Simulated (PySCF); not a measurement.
Gas-phase reaction: SiI4 + 2 H + SiI2 = 2 SiHI3

Method: PySCF energies plus ideal-gas RRHO corrections (1 bar). † marks an energy on the PBE0/def2-TZVP geometry and frequencies; other levels use their own. MP2 freezes the core. Open shells (unrestricted): H (multiplicity 2); the rest are closed-shell singlets. I: scalar-relativistic def2 core potential, no spin-orbit coupling. MP2 isn't extrapolated to the basis-set limit; its ΔH°(298 K) is -538.0 kJ in def2-SVP and -559.8 kJ in def2-TZVPP. The harmonic model lacks anharmonicity and excited electronic states, which grow with temperature; levels with a mode under 35 cm⁻¹ are left out. Soft modes under 120 cm⁻¹ make the harmonic entropy rough for SiI4, SiI2, SiHI3.

```
level            ΔE electronic, kJ  ΔH°(298 K), kJ  ΔS°(298 K), J/K  ΔG°(1800 K), kJ
---------------  -----------------  --------------  ---------------  ---------------
HF/def2-TZVP†                 -532            -499             -214              -88
MP2/def2-SVP†                 -571            -538             -214             -128
MP2/def2-TZVPP†               -593            -560             -214             -150
PBE/def2-SVP                  -566            -534             -213             -126
PBE/def2-TZVP†                -572            -539             -214             -129
PBE0/def2-TZVP                -595            -562             -214             -152
LDA/def2-TZVP†                -634            -601             -214             -191
```
ΔH° is lowest at LDA/def2-TZVP† and highest at HF/def2-TZVP†. No reference value is set beside these.
